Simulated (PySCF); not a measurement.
Computed with PBE-D3(BJ)/def2-TZVP // B3LYP-D3(BJ)/def2-TZVP in PySCF 2.14.0. All species are isolated molecules in the gas phase. One relaxed conformer stands for a flexible species; it need not be the lowest. 

Reference species (SMILES): `BC=[SiH2]` (neutral, multiplicity 1).

```json
{
  "LUMO": "-3.21 eV",
  "HOMO–LUMO gap": "3.33 eV",
  "HOMO": "-6.53 eV"
}
```

After one change: the LUMO rises by 0.31 eV; the HOMO–LUMO gap falls by 0.54 eV; the HOMO rises by 0.85 eV.

**Question.** Which change was made? The new species is one of these.
A. `CB=[SiH2]`
B. `[H]/B=C\[SiH3]`
C. `C=B[SiH3]`
D. `B[SiH]=C`

**Answer.** C, `C=B[SiH3]`
